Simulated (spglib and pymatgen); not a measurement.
Input:

```
CELL_PARAMETERS angstrom
      6.41783     0.00000     0.00000
      0.00000     6.70641     0.00000
      0.00000     0.00000     3.17153
ATOMIC_POSITIONS crystal
  Li 0.00000 0.00000 0.48294
  Li 0.50000 0.50000 0.51706
  Mn 0.00000 0.50000 0.99654
  Mn 0.50000 0.00000 0.00346
  F  0.28815 0.50000 0.00105
  F  0.71185 0.50000 0.00105
  F  0.78815 0.00000 0.99895
  F  0.21185 0.00000 0.99895
  F  0.50000 0.19232 0.50426
  F  0.50000 0.80768 0.50426
  F  0.00000 0.30768 0.49574
  F  0.00000 0.69232 0.49574
```

Problem. Reduce this cell to its standard setting and name the space group.

Solution. Orthorhombic, point group mmm, Pearson symbol oP12; the primitive cell holds 12 atoms. Sites, in one of the equivalent choices of origin:

Space group Pmmn, origin choice 1 (No. 59); a = 6.4178 Å, b = 6.7064 Å, c = 3.1715 Å, α = β = γ = 90.00°

| atom | site | symmetry | x | y | z |
|---|---|---|---|---|---|
| Li | 2a | mm2 | 0.0000 | 0.0000 | 0.4829 |
| Mn | 2b | mm2 | 0.5000 | 0.0000 | 0.0035 |
| F | 4f | .m. | 0.2882 | 0.5000 | 0.0010 |
| F | 4e | m.. | 0.0000 | 0.3077 | 0.4957 |

Coordinates from mp-1176654 of the Materials Project (computed, not measured). (spglib and pymatgen; tolerance 0.01 Å.)
